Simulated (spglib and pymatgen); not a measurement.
Er4MgNi: cubic, a = 13.4214 Å, b = 13.4214 Å, c = 13.4214 Å, α = 90.00°, β = 90.00°, γ = 90.00°.

### Question
Give the spacings of the planes (-1 0 1) and (2 -1 -1) and the angle between them.

### Answer
d(-1 0 1) = 9.490 Å, d(2 -1 -1) = 5.479 Å, angle between normals 150.0°; both lie in the zone [111].

### Question
Compute d for (-2 2 3) and (231) and their interplanar angle.

### Answer
d(-2 2 3) = 3.255 Å, d(231) = 3.587 Å, angle between normals 71.1°; both lie in the zone [-7 8 -10].

### Question
Give the spacings of the planes (-1 1 3) and (012) and the angle between them.

### Answer
d(-1 1 3) = 4.047 Å, d(012) = 6.002 Å, angle between normals 19.3°; both lie in the zone [-1 2 -1].

The structure is the DFT-relaxed one (GGA, GGA+U or r2SCAN) of Materials Project entry mp-1212947. (spglib and pymatgen; tolerance 0.01 Å.)
